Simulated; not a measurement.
Converging the k-point mesh: PtS (Pmm2, 4 atoms in the cell)

```xyz
4
Lattice="3.4840 0.0000 0.0000 0.0000 3.4840 0.0000 0.0000 0.0000 6.0979" Properties=species:S:1:pos:R:3 pbc="T T T"
Pt     1.7420     0.0000     3.0990
Pt     0.0000     1.7420     0.0000
S      0.0000     0.0000     4.5735
S      0.0000     0.0000     1.5245
```

Level of theory: PBEsol, default PAW files made with PBE (plane waves).

Base settings: basis.ecutwfc = 30.9 Ry; kpoints.mp_grid.grid = 7 7 4; hamiltonian.xc = pbesol; hamiltonian.pseudopotentials = {kind: paw} (the program's default PAW files); scf.occupations.method = fermi_dirac; scf.occupations.width = 0.0007 Ry.

The second cell is the first with its lattice scaled by 0.98.

Only quantities that move along the ladder and can be compared are tabulated.

The count of work is k-points × plane waves × bands × iterations; it is no time. 

The starting cell comes from a database of computed structures (which also holds hypothetical and non-ambient phases and stackings), without a prior relaxation at this level. Its lattice was rescaled by up to half a per cent. One atom was moved a little off its site on purpose. Spin-orbit coupling is off. The program's pressure includes its estimate of the finite-basis (Pulay) stress.

```csv
kpoints.mp_grid.grid,free energy less the last step's (meV/atom),energy of the compressed cell less the first (meV/atom),pressure (GPa),largest difference of a force vector from the last step's (eV/Å),gap on the mesh (eV),count of work / last
2 2 1,260.51,53.89,2.44,0.075,0.443,0.0053
2 2 2,148.03,45.67,1.33,0.082,0.426,0.0094
3 3 2,18.70,19.16,-2.16,0.007,1.069,0.0094
4 4 2,35.89,29.74,-0.78,0.016,0.452,0.021
4 4 3,7.88,27.05,-1.13,0.008,0.458,0.021
5 5 3,-3.68,22.22,-1.73,0.005,0.947,0.021
6 6 3,0.30,24.06,-1.51,0.001,0.450,0.038
6 6 4,2.07,24.37,-1.47,0.001,0.450,0.057
7 7 4,0.20,23.41,-1.58,0.000,0.710,0.057
8 8 5,0.13,23.76,-1.54,0.000,0.451,0.089
9 9 5,-0.24,23.46,-1.57,0.000,0.610,0.089
10 10 6,0.12,23.67,-1.55,0.000,0.451,0.17
11 11 7,-0.05,23.55,-1.56,0.000,0.559,0.17
12 12 7,0.00,23.61,-1.56,0.000,0.451,0.23
14 14 8,0.01,23.60,-1.56,0.000,0.451,0.38
15 15 9,-0.01,23.58,-1.56,0.000,0.511,0.38
17 17 10,0.00,23.59,-1.56,0.000,0.499,0.57
18 18 11,0.00,23.59,-1.56,0.000,0.451,0.71
20 20 12,0.00,23.59,-1.56,0.000,0.451,1.0
```

Coarsest kpoints.mp_grid.grid that holds the forces within 0.02 eV/Å of the last step, with all finer ones: 3 3 2, at 0.0094 of the last step's count of work; the step before is off by 0.082 eV/Å.

Coarsest kpoints.mp_grid.grid that holds the pressure within 1 GPa of the last step, with all finer ones: 3 3 2, at 0.0094 of the last step's count of work; the step before is off by 2.9 GPa.

The energy difference between the two cells stays within 1 meV/atom of the last step's from 6 6 3 on, the total only from 7 7 4 on: much of the error is common to both cells and cancels.

The gap on the mesh jumps up and down from mesh to mesh; it is no smooth measure of convergence.

Keys are those of the program.
